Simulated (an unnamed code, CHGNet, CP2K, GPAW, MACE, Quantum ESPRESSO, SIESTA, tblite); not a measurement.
## GPAW on BaH9IO5 (P-1) (64 atoms): settings against a plane-wave reference

Wanted: GPAW inputs and outputs for BaH9IO5 (P-1) (64 atoms), checked against a plane-wave reference.

Program: GPAW 26.7.0. Level of theory: the method is named at each step. Results are calculated unless marked as measured.

## Step 1: The structure

The cell holds 64 atoms: 4 Ba, 36 H, 4 I and 20 O. Its edges and angles: a = 12.562 Å, b = 8.061 Å, c = 8.118 Å, α = 90.5°, β = 106.9°, γ = 91.0°. It derives from BaH9IO5 (P-1), repeated 2×1×1. BaH9IO5, space group P-1, structure from the Crystallography Open Database, 2 x 1 x 1 conventional cells; every coordinate displaced by a Gaussian of 0.03 Å; bonds to H set to neutron lengths (C-H 1.089, N-H 1.015, O-H 0.983, B-H 1.19 Å) where the listed ones are shorter. Then every atom was moved at random, 0.02 Å r.m.s. a Cartesian component (hydrogen 0.6 of that).

The yardstick, on the same geometry:

```
method                                           : Kohn-Sham DFT, PBE, PAW, plane waves (unnamed code); cutoff 420 eV, Γ point, fermi-dirac smearing of 0.05 eV; PAW set soft_2
r.m.s. force component                           : 1.304 eV/Å
longest force                                    : 5.472 eV/Å
pressure                                         : 2.576 GPa
gap (highest filled to lowest empty level) : 3.554 eV
SCF cycles                                       : 9
time                                             : 3.5 s on 8 threads of Arm Neoverse V2, shared host
CPU time                                         : 20 s
```

## Step 2: PBE, LCAO dzp, h 0.18 Å

Method: Kohn-Sham DFT, PBE, PAW, atomic orbitals (dzp).

The input, run.py:

```python
import numpy as np
from ase.io import read
from gpaw import GPAW, FermiDirac

atoms = read("structure.xyz")
atoms.calc = GPAW(
    mode="lcao",
    basis="dzp",
    h=0.18,
    xc="PBE",
    kpts={"size": (1, 1, 1), "gamma": True},
    occupations=FermiDirac(0.05),
    maxiter=200,
    symmetry={"point_group": False},
    txt="gpaw.txt",
)
energy = atoms.get_potential_energy(force_consistent=True)
forces = atoms.get_forces()
print(f"energy {energy:.6f} eV")
print("forces (eV/A)")
for i, (a, f) in enumerate(zip(atoms, forces)):
    print(f"{i:4d} {a.symbol:2s} {f[0]:10.5f} {f[1]:10.5f} {f[2]:10.5f}")
print(f"Fermi level {atoms.calc.get_fermi_level():.4f} eV")
for k in range(len(atoms.calc.get_ibz_k_points())):
    for s in range(atoms.calc.get_number_of_spins()):
        e = atoms.calc.get_eigenvalues(kpt=k, spin=s)
        n = np.searchsorted(e, atoms.calc.get_fermi_level())
        print(f"k {k} spin {s} levels about the Fermi level:", np.round(e[max(n - 6, 0):n], 4).tolist(), "|", np.round(e[n:n + 6], 4).tolist())
```

The input, structure.xyz:

```xyz
64
Lattice="12.56200 0.00000 0.00000 -0.13646 8.05984 0.00000 -2.35585 -0.10649 7.76792" Properties=species:S:1:pos:R:3 pbc="T T T"
Ba 0.43450 0.23406 2.14006
Ba 3.37535 7.65747 5.55787
H -0.30478 1.32444 7.43374
H 4.06334 6.68160 0.38249
H 1.62659 2.21407 4.61282
H 2.08960 5.72326 3.20652
H 0.07143 6.65472 5.23589
H 3.61781 1.25376 2.58283
H 0.61925 1.31377 5.29586
H 3.15563 6.63521 2.39695
H -0.39249 6.61573 7.31622
H 4.14209 1.37429 0.46421
H 2.47214 2.42783 1.33119
H 1.32748 5.61242 6.44761
H -1.01654 2.29111 6.39517
H 4.79996 5.71801 1.28520
H 0.84566 5.76309 0.06595
H 2.96057 2.17078 7.68830
H -0.65130 5.81219 4.19778
H 4.42737 2.10564 3.64432
I 0.32238 3.94628 2.22085
I 3.45904 3.96440 5.57340
O 1.34567 1.28825 4.67038
O 2.44759 6.63057 3.13490
O -0.67282 1.33271 6.53670
O 4.43281 6.56350 1.26027
O 2.70805 1.49094 1.23859
O 1.16477 6.53524 6.62596
O -0.48101 6.69883 4.42290
O 4.28659 1.23227 3.31007
O -1.33232 6.61696 7.72613
O 5.13296 1.26729 0.00256
Ba 6.72415 0.25180 2.16313
Ba 9.61420 7.74544 5.62561
H 5.98267 1.31144 7.35319
H 10.32953 6.62244 0.31250
H 7.91412 2.15505 4.63186
H 8.38883 5.77634 3.17413
H 6.47724 6.69303 5.21033
H 9.93171 1.24677 2.59899
H 6.91939 1.32731 5.31978
H 9.41917 6.67927 2.42802
H 5.92510 6.61944 7.28072
H 10.45674 1.30568 0.46561
H 8.75121 2.38838 1.41050
H 7.56272 5.62901 6.44846
H 5.17357 2.20773 6.42733
H 11.10639 5.68553 1.31992
H 7.12145 5.81478 0.10549
H 9.24373 2.18991 7.69832
H 5.68595 5.84906 4.19499
H 10.71571 2.15028 3.58660
I 6.58600 3.95941 2.13874
I 9.75951 3.98345 5.55911
O 7.61253 1.31993 4.69990
O 8.70924 6.73469 3.11835
[... 4 atom lines left out ...]
O 5.74201 6.83518 4.41264
O 10.52410 1.23679 3.35046
O 4.97309 6.71323 7.70531
O 11.39170 1.38449 0.10207
```

Command:

```
$ OMP_NUM_THREADS=1 python run.py > output.txt
```

The log of the run:

```text
energy -298.925569 eV
forces (eV/A)
   0 Ba    0.10835    0.16857    0.29772
   1 Ba   -0.31839    0.13497    0.20576
   2 H     1.10509    0.01767    2.27019
   3 H    -1.20283    0.21147   -3.00066
   4 H     0.53943    1.27035   -0.08959
   5 H    -0.17608   -0.91226   -0.23593
   6 H     1.20619   -0.08392    1.30670
   7 H    -1.05434    0.67924   -1.33556
   8 H    -1.63771   -0.04302    1.71416
   9 H    -0.07791   -0.48105    0.11700
  10 H     0.60355   -0.03314   -0.11647
  11 H     0.73135   -0.37518   -0.38588
  12 H    -0.17922    1.04927    0.25024
  13 H     0.35433   -1.90460   -0.28996
  14 H     0.20325   -0.89175    0.18637
  15 H     1.57134   -3.80830    0.20156
  16 H    -0.22225   -0.62613    0.20475
  17 H     0.10962   -1.16279   -0.15566
  18 H    -0.58380   -3.34687   -0.88909
  19 H     0.04400    2.39548    0.56016
  20 I     0.08693   -0.00388    0.04780
  21 I     0.03572   -0.03092   -0.00844
  22 O     1.15231   -1.29389   -1.53363
  23 O     0.32233    1.29803   -0.20268
[...]
56 O    -1.77129   -1.17123   -5.94559
  57 O    -2.62179    5.51216   -1.18526
  58 O    -0.61207    0.39030    0.17891
  59 O    -0.23780    1.69195   -0.03314
  60 O     1.75261   -1.44821    1.22640
  61 O     2.04387   -1.87533    2.60067
  62 O    -0.32551   -1.77236    0.13000
  63 O     1.01608   -2.72672   -0.33271
Fermi level 3.2102 eV
k 0 spin 0 levels about the Fermi level: [0.8106, 0.9462, 0.9544, 1.0894, 1.3397, 1.4856] | [5.0733, 6.4864, 6.584, 6.6918, 6.7892, 6.814]
```

gpaw.txt:

```text
Input parameters:
  mode=LCAO(),
  basis={'default': 'dzp'},
  h=0.18,
  kpts=MonkhorstPack(size=(1, 1, 1), gamma=True),
  maxiter=200,
  occupations=Occupations(name='fermi-dirac', width=0.05, fixmagmom=False),
  symmetry=Symmetry(point_group=False),
  xc=XC(name='PBE')
Unit cell  # Å
| periodic |         x |         y |        z |   lengths |     angles |
|----------|-----------|-----------|----------|-----------|------------|
|      yes | 12.562000 |  0.000000 | 0.000000 | 12.562000 |  90.470016 |
|      yes | -0.136460 |  8.059840 | 0.000000 |  8.060995 | 106.869974 |
|      yes | -2.355850 | -0.106490 | 7.767920 |  8.118002 |  90.969974 |
Number of symmetries: 1
Symmetry operations  # r_c * U_cc + t_c -> r_c
|   | kind |            matrix            |
|---|------|------------------------------|
| 0 |  E   |  1, 0, 0,  0, 1, 0,  0, 0, 1 |
BZ-sampling:
  Number of BZ points: 1
  Number of IBZ points: 1
  Monkhorst-Pack size: [1, 1, 1]
  Monkhorst-Pack shift: [0, 0, 0]
[... lines left out ...]
Reference energy: -1700541.244573  # eV
eigensolver:
density mixing:
  MSR1-Mixer
occupation numbers:
  Fermi-Dirac:
    width: 0.0500  # eV
FastPoissonSolver using
    Stencil: 12*3+1=37 point O(h^6) finite-difference Laplacian
xc functional:
  name: PBE with 2 nearest neighbor stencil
interpolation: tri-quintic # 5. degree polynomial
convergence criteria:
- Maximum [total energy] change in last 3 cyles: 0.0005 eV / valence electron
- Maximum integral of absolute [dens]ity change: 0.0001 electrons / valence electron
- Maximum integral of absolute [eigenst]ate change: 4e-08 eV^2 / valence electron
maximum number of iterations: 200
SCF iterations
|iter     |      energy | eigst |  dens |
|---------|-------------|-------|-------|
|iter:   1| -313.764762 |      c|       |
|iter:   2| -309.801802 |      c| -0.92 |
|iter:   3| -298.835992 |      c| -0.96 |
|iter:   4| -298.907613 |      c| -1.49 |
|iter:   5| -298.928257c|      c| -1.80 |
|iter:   6| -298.925755c|      c| -2.83 |
|iter:   7| -298.925569c|      c| -3.16 |
|iter:   8| -298.925570c|      c| -3.52 |
|iter:   9| -298.925569c|      c| -4.24c|
Converged in 9 steps
Energy contributions relative to reference atoms: (reference = -1700541.244573)
Energy contributions:
  Kinetic:         354.681845
  Coulomb:        -364.817141
  Zero:              4.883044
  External:          0.000000
  Xc:             -293.673316
  Entropy:          -0.000000
  Spinorbit:         0.000000
  ----------------------------
  Free energy:    -298.925569
  Extrapolated:   -298.925569
dipole moment: (-0.208681, -0.714905, 0.062947)  # |e|*Ang
Fermi level: 3.210
Eigenvalues  # (at kpt = [0.000, 0.000, 0.000])
| band index |      eig [eV] | occ [0-2] |
|------------|---------------|-----------|
|          0 |       -24.774 |     2.000 |
|        ... |               |           |
|        104 |         0.730 |     2.000 |
|        105 |         0.764 |     2.000 |
[...]
|        119 |         6.912 |     0.000 |
|        ... |               |           |
|        138 |         8.832 |     0.000 |
Gap: 3.588 eV
Transition (v -> c):
  (s=0, k=0, n=111, [0.00, 0.00, 0.00]) -> (s=0, k=0, n=112, [0.00, 0.00, 0.00])
No difference between direct/indirect transitions
```

Banners, paths, timers and routine set-up lines are dropped from the logs unmarked, and long logs keep their key lines alone; longer cuts are marked.

Numbers from this run, and their distance from the reference:

| Item | Value |
| --- | --- |
| r.m.s. force component | 1.582 eV/Å |
| r.m.s. difference of force components | 445.3 meV/Å |
| longest difference of force vectors | 1297 meV/Å |
| force difference over r.m.s. force | 34.15 % |
| slope of forces against the reference's | 1.178 |
| correlation of force components | 0.9707 |
| gap (highest filled to lowest empty level) | 3.588 eV |
| gap difference | 0.0332 eV |

This run lies far from the reference in forces at the same functional. Basis and potentials both differ; the latter hold 224 valence electrons against the reference's 264.

Length of the force difference by element (eV/Å):

```tsv
element	atoms	mean	most
Ba	4	0.065	0.082
H	36	0.74	1.1
I	4	0.048	0.059
O	20	0.92	1.3
```

Levels nearest the highest filled one (eV from it): -0.68, -0.54, -0.53, -0.40, -0.15, 0.00, 3.59, 5.00, 5.10, 5.21, 5.30, 5.33.

The surroundings of O55, which bears the longest force, nearest first, numbered as they follow in the input and with coordinates relative to it.

```tsv
atom	x	y	z	distance (Å)	Fx	Fy	Fz (eV/Å)
O55	0.00	0.00	0.00	0.00	0.75	-6.29	-2.35
H37	0.30	0.84	-0.07	0.89	2.23	6.17	-0.45
H41	-0.69	0.01	0.62	0.93	-3.02	0.17	2.82
O57	-1.98	0.04	1.82	2.69	-1.77	-1.17	-5.95
Ba34	2.14	-1.63	0.93	2.85	0.12	-0.09	-0.06
Ba33	-0.89	-1.07	-2.54	2.89	0.05	0.29	-0.24
H39	-1.00	-2.69	0.51	2.91	-1.07	0.75	-0.59
O61	-1.73	-2.54	-0.29	3.09	1.75	-1.45	1.23
H35	-1.63	-0.01	2.65	3.11	2.46	-0.19	5.87
```

Atoms are counted from 1 here, from 0 in the log.

Forces lie 34 % from the reference's.

## Step 3: RPBE, LCAO dzp, h 0.18 Å

Method: Kohn-Sham DFT, RPBE, PAW, atomic orbitals (dzp).

Edit run.py of step 2 so:

```diff
@@ -9,3 +9,3 @@
     h=0.18,
-    xc="PBE",
+    xc="RPBE",
     kpts={"size": (1, 1, 1), "gamma": True},
```

structure.xyz is that of step 2.

The log of the run:

```text
energy -286.593606 eV
forces (eV/A)
   0 Ba    0.11925    0.21938    0.29246
   1 Ba   -0.33226    0.08865    0.21782
   2 H     1.05814    0.05588    2.15865
   3 H    -1.15830    0.16103   -2.89484
   4 H     0.49024    1.18930   -0.06739
   5 H    -0.11824   -0.83770   -0.26393
[...]
61 O     2.02770   -1.77264    2.57798
  62 O    -0.26780   -1.90025    0.12344
  63 O     0.96195   -2.62182   -0.33949
Fermi level 3.3956 eV
k 0 spin 0 levels about the Fermi level: [0.9763, 1.1047, 1.1186, 1.2549, 1.4993, 1.6432] | [5.4429, 6.7488, 6.8846, 6.9793, 7.0636, 7.1072]
```

gpaw.txt:

```text
Input parameters:
  mode=LCAO(),
  basis={'default': 'dzp'},
  h=0.18,
  kpts=MonkhorstPack(size=(1, 1, 1), gamma=True),
  maxiter=200,
  occupations=Occupations(name='fermi-dirac', width=0.05, fixmagmom=False),
[... lines left out ...]
  Fermi-Dirac:
[... lines left out ...]
convergence criteria:
- Maximum [total energy] change in last 3 cyles: 0.0005 eV / valence electron
[... lines left out ...]
Converged in 9 steps
[... lines left out ...]
  Free energy:    -286.593606
[... lines left out ...]
Fermi level: 3.396
[... lines left out ...]
|        ... |               |           |
|        138 |         9.106 |     0.000 |
Gap: 3.800 eV
Transition (v -> c):
  (s=0, k=0, n=111, [0.00, 0.00, 0.00]) -> (s=0, k=0, n=112, [0.00, 0.00, 0.00])
No difference between direct/indirect transitions
```

Against the reference:

```yaml
r_m_s_force_component: 1.549 eV/Å
r_m_s_difference_of_force_components: 388.5 meV/Å
longest_difference_of_force_vectors: 1160 meV/Å
force_difference_over_r_m_s_force: 29.8 %
slope_of_forces_against_the_reference_s: 1.161
correlation_of_force_components: 0.9775
spacing_of_highest_filled_and_lowest_empty_level: 3.8 eV
gap_difference: 0.2452 eV
```

Against the first run (34 %), the force difference from the reference is 30 %; another functional landing nearer a PBE reference means that errors partly cancel.

## Step 4: PBE, LCAO szp(dzp), h 0.18 Å

Method: Kohn-Sham DFT, PBE, PAW, atomic orbitals (szp(dzp)).

Edit run.py of step 3 so:

```diff
@@ -7,5 +7,5 @@
     mode="lcao",
-    basis="dzp",
+    basis="szp(dzp)",
     h=0.18,
-    xc="RPBE",
+    xc="PBE",
     kpts={"size": (1, 1, 1), "gamma": True},
```

structure.xyz is that of step 3.

The log of the run:

```text
energy -277.516677 eV
forces (eV/A)
   0 Ba    0.01547    0.00807    0.35221
   1 Ba   -0.25684    0.32759    0.17284
   2 H     1.83241    0.11666    4.08092
   3 H    -1.98145    0.28509   -4.94439
   4 H     1.00956    3.01931   -0.09266
   5 H    -0.80800   -2.59975   -0.21099
   6 H     2.28241   -0.32286    2.87496
   7 H    -2.31046    0.85955   -2.71995
   8 H    -3.11233    0.15123    2.98699
   9 H     1.07416   -0.56482   -1.08008
  10 H     2.31201   -0.19394   -0.85368
  11 H    -0.58579   -0.14172    0.23420
[...]
59 O    -0.58277    3.38466    0.27208
  60 O     0.94431    0.37421    0.60180
  61 O     2.93639   -3.86647    3.77345
  62 O    -1.52162   -0.01900    0.53198
  63 O     2.47722   -4.58027   -0.71873
Fermi level 3.3602 eV
k 0 spin 0 levels about the Fermi level: [1.1692, 1.3111, 1.3222, 1.4705, 1.7295, 1.8681] | [5.6186, 6.69, 6.8735, 7.0061, 7.0975, 7.2372]
```

gpaw.txt:

```text
Input parameters:
  mode=LCAO(),
  basis={'default': 'szp(dzp)'},
  h=0.18,
  kpts=MonkhorstPack(size=(1, 1, 1), gamma=True),
  maxiter=200,
  occupations=Occupations(name='fermi-dirac', width=0.05, fixmagmom=False),
  symmetry=Symmetry(point_group=False),
  xc=XC(name='PBE')
[... lines left out ...]
  Fermi-Dirac:
[... lines left out ...]
convergence criteria:
- Maximum [total energy] change in last 3 cyles: 0.0005 eV / valence electron
[... lines left out ...]
Converged in 9 steps
[... lines left out ...]
  Free energy:    -277.516677
[... lines left out ...]
Fermi level: 3.360
[... lines left out ...]
|          0 |       -24.696 |     2.000 |
|        ... |               |           |
|        104 |         1.077 |     2.000 |
|        105 |         1.120 |     2.000 |
[...]
|        119 |         7.345 |     0.000 |
|        ... |               |           |
|        138 |         9.627 |     0.000 |
Gap: 3.750 eV
Transition (v -> c):
  (s=0, k=0, n=111, [0.00, 0.00, 0.00]) -> (s=0, k=0, n=112, [0.00, 0.00, 0.00])
No difference between direct/indirect transitions
```

Against the reference:

```
r.m.s. force component                           : 2.408 eV/Å
r.m.s. difference of force components            : 1516 meV/Å
longest difference of force vectors              : 4019 meV/Å
force difference over r.m.s. force               : 116.3 %
slope of forces against the reference's          : 1.529
correlation of force components                  : 0.8281
gap (highest filled to lowest empty level) : 3.751 eV
gap difference                                   : 0.196 eV
```

This is a coarse setting, run to see what it loses.

Against the first run (34 %), the force difference from the reference is 116 %, with 424 basis functions against 608: the smaller basis costs accuracy.

(Part 1 of 2 ends here.)

[Also dropped from logs without a mark: logging warnings of Python, and SIESTA's first energy breakdown and zero terms.]

[Logs are printed without paths, hosts, clocks, repeated set-up lines and the standing remarks that a program may print on its own settings, such as how far it seeks lower states.]

[Hosts, paths, dates, database ids (printed as entryN), source tags and the programs' standing remarks are cut or masked in the printed files.]

[This study's Quantum ESPRESSO runs used version 7.5.]
